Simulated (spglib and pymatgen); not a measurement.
Space group Fd-3m, origin choice 1 (No. 227); a = b = c = 11.457 Å, α = β = γ = 90.00°

| atom | site | symmetry | x | y | z |
|---|---|---|---|---|---|
| Ti | 48f | 2.mm | 0.0000 | 0.0000 | 0.1890 |
| Al | 32e | .3m | 0.4171 | 0.4171 | 0.4171 |
| Ni | 16d | .-3m | 0.6250 | 0.6250 | 0.6250 |
| C | 16c | .-3m | 0.1250 | 0.1250 | 0.1250 |

Primitive lattice vectors (Å):
```
0.0000  5.7287  5.7287
5.7287  0.0000  5.7287
5.7287  5.7287  0.0000
```

### Question
Compute the reciprocal basis b1, b2, b3 (a_i·b_j = 2π δ_ij).

### Answer
rows in 1/Å:
```
-0.5484   0.5484   0.5484
 0.5484  -0.5484   0.5484
 0.5484   0.5484  -0.5484
```

Zone volume 0.6597 Å⁻³.

### Question
How many irreducible k-points remain of a Γ-centred 8×8×8 mesh, with time reversal?

### Answer
29 of 512.

The structure is the DFT-relaxed one (GGA, GGA+U or r2SCAN) of Materials Project entry mp-505538. (spglib and pymatgen; tolerance 0.01 Å.)
